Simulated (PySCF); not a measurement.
Gas-phase reaction: C2H2 (acetylene) + C2H6 = 2 C2H4

Computed with PySCF and rigid-rotor harmonic-oscillator thermochemistry at 1 bar. Table values come from the NASA 1993 polynomials. † marks an energy on the PBE0/def2-TZVP geometry and frequencies; other levels use their own. All species are closed-shell singlets. B3LYP is the form with VWN-RPA correlation.

```json
[
 {"level": "table", "ΔH°(298 K), kJ": "-39.4"},
 {"level": "B3LYP/def2-TZVP†", "ΔH°(298 K), kJ": "…"},
 {"level": "BLYP/def2-TZVP†", "ΔH°(298 K), kJ": "…"},
 {"level": "HF/def2-TZVP†", "ΔH°(298 K), kJ": "-48.8"},
 {"level": "PBE/def2-TZVP†", "ΔH°(298 K), kJ": "…"},
 {"level": "PBE0/def2-TZVP", "ΔH°(298 K), kJ": "-46.8"},
 {"level": "r2SCAN/def2-TZVP†", "ΔH°(298 K), kJ": "…"},
 {"level": "LDA/def2-TZVP†", "ΔH°(298 K), kJ": "-46.2"},
 {"level": "ωB97M-V/def2-TZVP†", "ΔH°(298 K), kJ": "-42.0"}
]
```

**Question.** Fill in the missing entries.

**Answer.** 
- B3LYP/def2-TZVP†, ΔH°(298 K), kJ: -49.3
- BLYP/def2-TZVP†, ΔH°(298 K), kJ: -50.5
- PBE/def2-TZVP†, ΔH°(298 K), kJ: -48.2
- r2SCAN/def2-TZVP†, ΔH°(298 K), kJ: -45.8
